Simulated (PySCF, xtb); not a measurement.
Zn(SMe)(SiH3) (CH6SSiZn), SMILES [Zn]([S]C)[SiH3].

GFN2-xTB in xtb 6.7.1 at its own geometry gives an orbital gap of 3.17 eV and a dipole moment of 3.86 D.

Coordinates come from a ωB97X-D3(BJ)/def2-SVP optimisation. The structure was generated by enumeration; whether it is a known compound was not checked. The values are those of a single conformer.

What does r2SCAN/def2-TZVP (PySCF) give? (Estimate from the structure and the level; the computed values follow.)

gap 3.97 eV (levels -5.75 and -1.78 eV), dipole 1.38 D.
